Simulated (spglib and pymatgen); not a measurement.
This cell was written in a non-standard basis with a shifted origin.

```
KSO3
1.0
   -5.09636     6.61245    -4.96239
    8.78874     2.24538     3.46974
   -1.07356   -10.85003    -3.85150
K O S
6 18 6
Cartesian
  3.25913   1.57286  -3.40196
 -0.89168   1.84303  -1.85165
  4.33704  -3.04132  -1.15367
  3.80790   5.37451  -0.86517
 -0.22272  -2.34161  -3.64894
  4.22137   0.81852   1.03583
 -1.86013  -0.10819  -3.55782
  4.77983   2.33059  -1.21315
  2.63396  -2.98521  -3.44116
  1.68886   0.75492  -1.31869
  7.85388  -2.23516   1.70120
  6.02413  -1.23686   0.43241
  2.58829  -1.19414  -0.15136
  0.75766   3.06858  -3.75333
  2.06231  -0.86771  -4.51066
 -2.48260   1.97970  -4.64118
 -1.03412  -1.39775  -6.12449
 -4.58505  -3.36378  -6.83759
 -2.04461  -5.55453  -5.89186
 -0.43000  -6.86738  -4.61124
  0.08291  -4.55748  -5.22098
  4.28613  -5.70608  -1.91132
  2.26904  -6.96379  -2.43091
  0.38032  -1.30474  -1.19211
  1.40788  -0.47134  -0.59241
  3.12531  -1.77782  -4.09711
 -0.65271  -5.76980  -5.53636
  1.32224   4.39451  -3.52432
  3.38148  -6.77343  -1.51306
 -2.62623   0.53231  -4.61568
```

**Question.** What is the symmetry of this crystal? Give space group, standard cell and sites.

**Answer.** Trigonal, point group 32, Pearson symbol hP30; the primitive cell holds 30 atoms. Sites, in one of the equivalent choices of origin:

Space group P321 (No. 150); a = b = 9.7120 Å, c = 6.2759 Å, α = β = 90.00°, γ = 120.00°

```csv
atom,site,symmetry,x,y,z
K,3e,.2.,0.0000,0.6178,0.0000
K,3f,.2.,0.7055,0.7055,0.5000
S,2c,3..,0.0000,0.0000,0.1740
S,2d,3..,0.6667,0.3333,0.2549
S,2d,3..,0.3333,0.6667,0.4009
O,6g,1,0.1259,0.1580,0.2342
O,6g,1,0.5096,0.2044,0.1943
O,6g,1,0.1689,0.6131,0.3457
```

Coordinates from mp-541581 of the Materials Project (computed, not measured). Worked out with spglib and pymatgen to 0.01 Å.
